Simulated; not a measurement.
# MgGaSiH (built on the sites of a database entry of SrGaSiH): a soft mode frozen in

Which phase does MgGaSiH (built on the sites of a database entry of SrGaSiH) fall into along its unstable mode, and how much energy does it gain?

Program: an electronic-structure code. Level of theory: DFT PBEsol, scalar-relativistic, plane waves, PAW. Results are calculated unless marked as measured.

The structure was built from a prototype and need not be the compound's stable phase.

## Step 1: The starting structure

Symmetry: P3m1, No. 156, trigonal system. The conventional cell has a = 3.909 Å, b = 3.909 Å, c = 4.673 Å, α = 90.00°, β = 90.00°, γ = 120.00°. Nearest to Mg lie 3 H at 2.29 Å and 3 Si at 2.87 Å. Nearest to Ga lie 1 H at 1.69 Å and 3 Si at 2.40 Å. Nearest to Si lie 3 Ga at 2.40 Å and 3 Mg at 2.87 Å. Nearest to H lie 1 Ga at 1.69 Å. Farther neighbours are not listed.

## Step 2: The dispersion

The cell comes from relaxations at this level that are not shown. Stability and thermal properties need the whole zone. Linear response on a 3×3×2 q mesh gives force constants as far as a supercell of that size would.

File input.yaml:

```yaml
crystal:
  lattice:
    - [3.908604805, -3.1356e-06, 0.0]
    - [-1.954299687, 3.3849526223, 0.0]
    - [0.0, 0.0, 4.6734260743]
  atoms:
    - { symbol: Mg, position: [0.0, 0.0, 0.0131644992] }
    - { symbol: Ga, position: [0.6666666667, 0.3333333333, 0.5653040007] }
    - { symbol: Si, position: [0.3333333333, 0.6666666667, 0.3909413631] }
    - { symbol: H, position: [0.6666666667, 0.3333333333, 0.9274901371] }
kpoints:
  mp_grid: { grid: [12, 12, 8] }
hamiltonian:
  xc: pbesol
scf:
  occupations: { method: methfessel_paxton, width: 0.15 }
output:
  eigenvalues: true
phonons:
  method: dfpt
  qmesh: [3, 3, 2]
  temperatures: { t_max: 1000, t_step: 50 }
  qpath:
    path:
      - [[0.0, 0.0, 0.0], [0.5, 0.0, 0.0], [0.33333333, 0.33333333, 0.0], [0.0, 0.0, 0.0], [0.0, 0.0, 0.5], [0.5, 0.0, 0.5], [0.33333333, 0.33333333, 0.5], [0.0, 0.0, 0.5]]
      - [[0.5, 0.0, 0.5], [0.5, 0.0, 0.0]]
      - [[0.33333333, 0.33333333, 0.5], [0.33333333, 0.33333333, 0.0]]
    npoints: 10
```

Launch:

```console
$ dft run input.yaml --threads 4 --pin off --max-ram 7168MiB --backend cpu --events-out ev --progress --plain --runs-dir out
```

Numbers of over 12 decimals in the logs are rounded to 6 here.

Log:

```text
Warning: phonons: the dynamical matrix that this run interpolates holds no multipole term above the dipole-dipole one, and a site of this crystal is no centre of inversion, so its interpolated transverse optical and acoustic branches and sound speeds can stay off near Gamma, and the density of states and the thermodynamics with them. What a run solves at a wave vector of phonons.qpoints, Gamma apart, where the deck admits one, is free of this, and under fd what a larger phonons.supercell samples
Engine: dft, aarch64-unknown-linux-gnu
Pseudopotentials: kind: paw
Pseudopotential: Mg, paw, valence charge 10, recommended cutoff 420 eV (normal), Mg.paw
Pseudopotential: Ga, paw, valence charge 13, recommended cutoff 420 eV (normal), Ga.paw
Pseudopotential: Si, paw, valence charge 4, recommended cutoff 420 eV (normal), Si.paw
Pseudopotential: H, paw, valence charge 1, recommended cutoff 420 eV (normal), H.paw
Functional definition: PBEsol
  exchange = pbesol_x
  correlation = pbesol_c
Crystal: 4 atoms, lattice volume = 61.831 Å³
Basis set: ecut = 420 eV, 1215 PW (Γ), exchange–correlation on 54×54×64 points (8 copies of the dense FFT grid, shifted against one another)
Bands: 18, of which v1, the nominal top of the filled ones, is band 14 counted from 1 (13 counted from 0)
Symmetry: 6 space group operations
k-points: 131 of 1152 (time reversal used)
Non-local potential: Mg, projectors of the file, l = 0: 3, l = 1: 2, l = 2: 1
Non-local potential: Ga, projectors of the file, l = 0: 2, l = 1: 2, l = 2: 3, l = 3: 1
Non-local potential: Si, projectors of the file, l = 0: 2, l = 1: 2, l = 2: 2
Non-local potential: H, projectors of the file, l = 0: 2, l = 1: 1
PAW form: soft (Blöchl's): semilocal exchange-correlation on the pseudo side does not see the compensation charge
PAW frozen core: Mg, regenerated for the run's functional, and the local potential with it (the file was generated under x = pbe(κ = 0.804, μ = 0.219515), c = pbe(β = 0.066725))
PAW frozen core: Ga, regenerated for the run's functional, and the local potential with it (the file was generated under x = pbe(κ = 0.804, μ = 0.219515), c = pbe(β = 0.066725))
PAW frozen core: Si, regenerated for the run's functional, and the local potential with it (the file was generated under x = pbe(κ = 0.804, μ = 0.219515), c = pbe(β = 0.066725))
PAW one-centre angular grid: Mg, 110 points (default); XC on 64 Gauss nodes
PAW one-centre angular grid: Ga, 590 points (default); XC on 64 Gauss nodes
PAW one-centre angular grid: Si, 110 points (default); XC on 64 Gauss nodes
PAW one-centre angular grid: H, 110 points (default); XC on 64 Gauss nodes
Initial density: superposition of atomic densities (neutral atoms: chi_scale 0, normalization atom), corrected by the library's trained network
Initial wavefunctions: pseudopotential atomic-orbital guess
Functional: x = pbesol(κ = 0.804, μ = 0.123457), c = pbesol(β = 0.046)
SCF iter   1: F=—  HF=-6292.056799 eV  |F-HF|=—  |Δ(HF+E_count)|=         —  Δρ=5.64e-3  dr2=2.18e-2  ethr=1.77e-3  ⟨swp⟩=5.2  Hψ=11559  notcnv=0
preconditioner: auto → Kerker (q_TF=auto, 2.391 Å⁻¹)  [metal: Δε(μ)=0.011 eV  Ē_g=12.842 eV  σ=0.150 eV  W_gap=0.06  n_scr=20 (ndim 8)  ℏωp=21.1 eV  f_vac=0.000  D(μ)=0.64/eV (n_scr^D=2)]
SCF iter   2: F=—  HF=-6292.051419 eV  |F-HF|=—  |Δ(HF+E_count)|=   5.38e-3  S|Δr|=    0.00e0  Δρ=3.31e-3  dr2=9.05e-3  ethr=7.78e-5  ⟨swp⟩=1.0  Hψ=3412  notcnv=0
SCF iter   3: F=—  HF=-6292.048957 eV  |F-HF|=—  |Δ(HF+E_count)|=   2.46e-3  S|Δr|=    0.00e0  Δρ=6.70e-4  dr2=5.63e-4  ethr=3.23e-5  ⟨swp⟩=2.0  Hψ=2974  notcnv=0
SCF iter   4: F=—  HF=-6292.048861 eV  |F-HF|=—  |Δ(HF+E_count)|=   9.63e-5  S|Δr|=    0.00e0  Δρ=5.51e-4  dr2=2.08e-4  ethr=2.01e-6  ⟨swp⟩=2.0  Hψ=3071  notcnv=0
SCF iter   5: F=—  HF=-6292.048812 eV  |F-HF|=—  |Δ(HF+E_count)|=   4.94e-5  S|Δr|=    0.00e0  Δρ=2.03e-4  dr2=2.70e-5  ethr=7.41e-7  ⟨swp⟩=2.0  Hψ=3615  notcnv=0
SCF iter   6: F=—  HF=-6292.048795 eV  |F-HF|=—  |Δ(HF+E_count)|=   1.66e-5  S|Δr|=    0.00e0  Δρ=6.03e-5  dr2=3.45e-6  ethr=9.64e-8  ⟨swp⟩=2.0  Hψ=3613  notcnv=0
SCF iter   7: F=—  HF=-6292.048797 eV  |F-HF|=—  |Δ(HF+E_count)|=   2.29e-6  S|Δr|=    0.00e0  Δρ=1.09e-5  dr2=1.01e-7  ethr=1.23e-8  ⟨swp⟩=2.0  Hψ=2812  notcnv=0
SCF iter   8: F=—  HF=-6292.048795 eV  |F-HF|=—  |Δ(HF+E_count)|=   2.44e-6  S|Δr|=    0.00e0  Δρ=3.64e-6  dr2=8.20e-9  ethr=3.59e-10  ⟨swp⟩=2.8  Hψ=3647  notcnv=0
SCF iter   9: F=—  HF=-6292.048795 eV  |F-HF|=—  |Δ(HF+E_count)|=   1.29e-9  S|Δr|=    0.00e0  Δρ=8.72e-7  dr2=6.32e-10  ethr=2.93e-11  ⟨swp⟩=2.0  Hψ=2895  notcnv=0
SCF iter  10: F=—  HF=-6292.048795 eV  |F-HF|=—  |Δ(HF+E_count)|=  1.09e-10  S|Δr|=    0.00e0  Δρ=1.87e-7  dr2=4.18e-11  ethr=2.26e-12  ⟨swp⟩=2.0  Hψ=3648  notcnv=0
SCF iter  11: F=-6292.048795 eV  HF=-6292.048795 eV  |F-HF|=9.09e-13  |Δ(HF+E_count)|=  8.19e-12  S|Δr|=    0.00e0  Δρ=5.58e-8  dr2=3.12e-12  ethr=1.00e-12  ⟨swp⟩=5.2  Hψ=9756  notcnv=0
SCF 1 converged in 11 iterations: F = -6292.048795 eV  dr2 = 3.12e-12
  greatest PAW one-centre occupation: 1.000 electrons in one spin orbital (limit 2), on the Mg atom at site 0 (counted from 0), in its partial waves of l = 0
Initial density: read from a saved state, or passed on in memory by an earlier SCF of this step, an earlier step, the calling program or the single point that the run made first
iter 1 solved again at ethr=2.41e-7 eV; its pass at ethr=3.10e-3 eV (dr2=6.74e-5 eV) is discarded
SCF iter   1: F=—  HF=-6292.048794 eV  |F-HF|=—  |Δ(HF+E_count)|=         —  Δρ=5.68e-7  dr2=1.19e-10  ethr=2.41e-7  ⟨swp⟩=3.0  Hψ=17889  notcnv=0
eigensolver tolerance schedule: the retry pair's looser diagonalisation over-reported the residual by 568772.77 of it (diagonalisation noise at an unbounded share of the residual, at the tolerance the schedule requests for it); recorded, not acted on — ethr = c·dr2/N_el stays at c = 1.0e-1
preconditioner: auto → Kerker (q_TF=auto, 2.391 Å⁻¹)  [metal: Δε(μ)=0.033 eV  Ē_g=12.877 eV  σ=0.150 eV  W_gap=0.19  n_scr=20 (ndim 8)  ℏωp=21.1 eV  f_vac=0.000  D(μ)=0.62/eV (n_scr^D=2)]
SCF iter   2: F=—  HF=-6292.048795 eV  |F-HF|=—  |Δ(HF+E_count)|=   1.25e-6  S|Δr|=    0.00e0  Δρ=2.77e-7  dr2=2.37e-11  ethr=1.00e-12  ⟨swp⟩=3.7  Hψ=6169  notcnv=0
SCF iter   3: F=—  HF=-6292.048795 eV  |F-HF|=—  |Δ(HF+E_count)|=  1.55e-11  S|Δr|=    0.00e0  Δρ=1.74e-7  dr2=1.05e-11  ethr=1.00e-12  ⟨swp⟩=3.2  Hψ=6603  notcnv=0
SCF iter   4: F=-6292.048795 eV  HF=-6292.048795 eV  |F-HF|=3.64e-12  |Δ(HF+E_count)|=    0.00e0  S|Δr|=    0.00e0  Δρ=1.01e-7  dr2=3.79e-12  ethr=1.00e-12  ⟨swp⟩=2.0  Hψ=4653  notcnv=0
SCF 2 converged in 4 iterations: F = -6292.048795 eV  dr2 = 3.79e-12
phonons: the bands overlap, so this run is a metal and interpolates without the dipole-dipole term. If the crystal is really an insulator or semiconductor, its LO-TO splitting is missing
NSCF: frozen V_eff on 131 k-points
NSCF: frozen V_eff on 580 k-points
DFPT response loops at q = (0, 0, 0) (fractional): preconditioner auto → Kerker (q_TF=auto, 2.391 Å⁻¹) (partly filled bands, converged f_vac=0.000); β = 1.00, the filter's whole step (`scf.mixing.beta` (0.50) is not read by the response loops under this deck's `scf.mixing.preconditioner`; to damp them name `kerker` or `kerker_dos`, under which they read `scf.mixing.beta`, and type it under 1.00, their step now; both keys bind the ground state too); Broyden in place of MSR1
NSCF: frozen V_eff on 1160 k-points
DFPT response loops at q = (0, 0, -0.5) (fractional): mixed as the last ones told, above
NSCF: frozen V_eff on 2304 k-points
DFPT response loops at q = (0, 0.333333, 0) (fractional): mixed as the last ones told, above
NSCF: frozen V_eff on 2304 k-points
DFPT response loops at q = (0, 0.333333, -0.5) (fractional): mixed as the last ones told, above
NSCF: frozen V_eff on 2304 k-points
DFPT response loops at q = (0.333333, 0.333333, 0) (fractional): mixed as the last ones told, above
NSCF: frozen V_eff on 2304 k-points
DFPT response loops at q = (0.333333, 0.333333, -0.5) (fractional): mixed as the last ones told, above
SCF converged after 11 iterations
Stability not checked: this state was not tested for a lower state beside it, because cold or Methfessel-Paxton smearing, or corrected tetrahedra, fill the levels in a way that the test cannot read (fill_not_monotonic; see scf.lower_state_search)
Free energy (F): -6292.048795 eV
Harris-Foulkes:  -6292.048795 eV  (|F-HF|=9.09e-13)
Internal energy: -6292.048520 eV  (E = F + TS)
E sigma→0 (E₀):  -6292.048726 eV
Entropy (-TS):   -0.000275 eV (-0.069 meV/atom)
Fermi energy:    7.290126 eV
--- Per-component energies (eV) ---
  E_band       = -403.247079
  E_kinetic    = 245.171310
  E_local      = -3740.889591  (includes V_loc(G=0)·N_el)
  E_nonlocal   = 547.890037
  E_hartree    = 1568.817856
  E_xc         = -161.278073
  E_vxc        = -154.344387  (∫ρ·V_xc dr)
  E_paw        = -2728.537768  (= ΣΔE_a)
  E_vpaw       = -438.708949  (= ΣTr[D̂ρ^β])
  E_aug_tail   = -0.001200  (compensation charges beyond the density's cutoff)
  E_ewald      = -2024.174490
  E_core_change = 0.953401  (= ΣΔE_core)
  E_smearing   = -0.000275  (= −TS)
  E_closure    = 0.000000  (closes the sum)
  Σ components = -6292.048795   (vs F -6292.048795, Δ=0.00e0)
--- Band table (eV; the first three rows and the last of 131) ---
  k-point 0: bands = [... 10 lower, 2.2230, 4.1050, 7.4674, 7.4674, 9.3621, 10.1789, 10.1789, 11.7476]
  k-point 1: bands = [... 10 lower, 1.5116, 4.9095, 7.5081, 7.5081, 9.5177, 10.2392, 10.2392, 11.6528]
  k-point 2: bands = [... 10 lower, 0.4551, 6.1892, 7.6123, 7.6123, 9.9853, 10.4015, 10.4015, 11.3361]
  k-point 130: bands = [... 10 lower, 0.2062, 2.0023, 3.2288, 4.7070, 6.1517, 12.8065, 13.7563, 14.1704]
--- Phonons (Γ-DFPT): 8 representative perturbations + reference (Σ response iterations 28) ---
  ASR residual: 1.883e-5 → 0.000e0 eV/Å²; symmetrization residual: 2.084e-6 eV/Å²
  ASR residual per site (eV/Å²): 1.68e-5 1.88e-5 1.33e-5 3.47e-6
  Γ frequencies (cm⁻¹): 0.00 0.00 0.00 110.39 110.39 150.47 230.17 318.40 318.40 446.28 446.28 1340.99
--- Phonons (arbitrary-q DFPT): 6 irreducible q on the 3×3×2 mesh ---
  q = [0.0000, 0.0000, 0.0000] (star 1, of the zone-centre solve; hermiticity 2.33e-7, symmetrization 1.17e-7): -0.00 -0.00 0.00 110.39 110.39 150.47 230.17 318.40 318.40 446.28 446.28 1340.99
  q = [0.0000, 0.0000, -0.5000] (star 1, 8 solved perturbations in 2844 linear systems a pass and spin channel, the states on 580 of 1152 k-point pairs; hermiticity 5.76e-5, symmetrization 7.69e-6): 61.65 61.65 103.24 103.24 108.00 158.47 253.61 321.57 321.57 482.13 482.13 1397.63
  q = [0.0000, 0.3333, 0.0000] (star 6, 12 solved perturbations in 11712 linear systems a pass and spin channel, the states on 1152 of 1152 k-point pairs; hermiticity 7.18e-8, symmetrization 2.24e-7): -24.65 74.49 84.02 93.63 141.62 156.12 243.80 308.70 347.85 416.04 526.77 1371.65
  q = [0.0000, 0.3333, -0.5000] (star 6, 12 solved perturbations in 11712 linear systems a pass and spin channel, the states on 1152 of 1152 k-point pairs; hermiticity 1.39e-7, symmetrization 2.82e-7): -35.08 33.58 69.93 121.15 130.65 169.24 229.87 340.44 349.10 472.58 492.26 1336.10
  q = [0.3333, 0.3333, 0.0000] (star 2, 8 solved perturbations in 5456 linear systems a pass and spin channel, the states on 1152 of 1152 k-point pairs; hermiticity 8.08e-8, symmetrization 2.07e-7): -402.31 47.26 74.83 89.85 133.18 165.00 169.92 239.59 326.71 383.42 541.84 1378.74
  q = [0.3333, 0.3333, -0.5000] (star 2, 8 solved perturbations in 5456 linear systems a pass and spin channel, the states on 1152 of 1152 k-point pairs; hermiticity 1.04e-5, symmetrization 2.29e-6): -49.05 44.86 107.82 111.46 130.54 158.70 225.28 333.44 359.41 440.68 498.63 1311.65
  sum rule: each row above includes the acoustic sum rule's correction from the zone centre's row sums; it moved no ω² by more than (0.97 cm⁻¹)²
  mesh force constants: q→R imaginary residual 0.00e0; ASR residual 1.883e-5 → 0.000e0 eV/Å²; symmetrization residual 3.553e-15 eV/Å²
  interpolated dispersion: 93 rows × 12 modes
  density of states and harmonic sums: on the 18×18×14 q-mesh, interpolated from the force constants of a 3×3×2 supercell (no non-analytic term)
  largest difference from the sums on the solved wave vectors: F 1.01e-1 eV, S 1.35e-4 and C_V 3.59e-5 eV/K
  zero-point energy: 0.230583 eV/cell   skipped modes (ω ≤ 0): 288, of them read as no rigid motion or as one in doubt: 285 (6.620e-1 modes/cell left out, lowest -402.31 cm⁻¹)   left out of the sums: 5.52e-2 of the cell's modes: C_V's classical limit lies that fraction below 3 k_B per atom; for a crystal, a wire or a layer, F and S can be off by more, and a phonons.interpolated_qmesh denser along its periods is the remedy for the sampling
```

Elapsed: 21 min, on 4 threads of Arm Neoverse V1, shared host; peak memory 2.9 GiB.

Numbers from this step:

- volume per atom: 15.46 Å³
- gap on the k-mesh: 0 eV
- sum-rule residual before enforcement: 1.88e-5 eV/Å²
- lowest frequency on the path: -402.3 cm⁻¹
- point group: 3m
- highest frequency on the path or at a solved wavevector: 1398 cm⁻¹
- highest optical mode at the zone centre (no LO-TO term): 1341 cm⁻¹
- lowest optical zone-centre mode: 110.4 cm⁻¹
- lowest mode on the q mesh (acoustic modes at Γ apart): -402.3 cm⁻¹

Frequencies (cm⁻¹) solved at each irreducible wavevector; negative means imaginary. Frequencies by wavevector, by row:

| q in reciprocal lattice units | star | mode 1 | mode 2 | mode 3 | mode 4 | mode 10 | mode 11 | mode 12 |
| --- | --- | --- | --- | --- | --- | --- | --- | --- |
| 0 0 0 | 1 | 0 | 0 | 0 | 110.4 | 446.3 | 446.3 | 1341 |
| 0 0 -0.5 | 1 | 61.6 | 61.6 | 103.2 | 103.2 | 482.1 | 482.1 | 1398 |
| 0 0.3333 0 | 6 | -24.6 | 74.5 | 84 | 93.6 | 416 | 526.8 | 1372 |
| 0 0.3333 -0.5 | 6 | -35.1 | 33.6 | 69.9 | 121.2 | 472.6 | 492.3 | 1336 |
| 0.3333 0.3333 0 | 2 | -402.3 | 47.3 | 74.8 | 89.8 | 383.4 | 541.8 | 1379 |
| 0.3333 0.3333 -0.5 | 2 | -49 | 44.9 | 107.8 | 111.5 | 440.7 | 498.6 | 1312 |

Interpolated from a 3×3×2 q mesh. The phonon branches at the labelled points (cm⁻¹):

```csv
point,branch 1,branch 2,branch 3,branch 4,branch 9,branch 10,branch 11,branch 12
Γ,0,0,0,110,318,446,446,1341
halfway,32,66,82,104,342,442,520,1363
M,-83,64,78,107,350,389,514,1379
halfway,-272,58,74,109,335,384,541,1379
K,-402,47,75,90,327,383,542,1379
halfway,-44,72,84,106,340,408,544,1367
Γ,0,0,0,110,318,446,446,1341
halfway,42,42,74,108,320,464,464,1370
A,62,62,103,103,322,482,482,1398
halfway,40,46,71,114,341,477,491,1356
L,-68,-6,74,128,356,467,492,1317
halfway,-61,62,72,117,358,453,497,1315
H,-49,45,108,112,359,441,499,1312
halfway,11,60,83,96,346,472,493,1346
A,62,62,103,103,322,482,482,1398
jump to L,-68,-6,74,128,356,467,492,1317
halfway,-30,46,71,108,352,428,491,1349
M,-83,64,78,107,350,389,514,1379
jump to H,-49,45,108,112,359,441,499,1312
halfway,-140,44,60,130,330,390,520,1346
K,-402,47,75,90,327,383,542,1379
```

Symmetry leaves 6 wavevectors to solve. The lowest mode among them, the acoustic zeros apart, lies at q = (0.333, 0.333, 0) and is imaginary, 402.3i cm⁻¹, so the energy falls along it.

(Part 1 of 2 ends here.)

[Logs are printed without paths, hosts, clocks, repeated set-up lines and the standing remarks that a program may print on its own settings, such as how far it seeks lower states.]

[Hosts, paths, dates, database ids (printed as entryN), source tags and the programs' standing remarks are cut or masked in the printed files.]
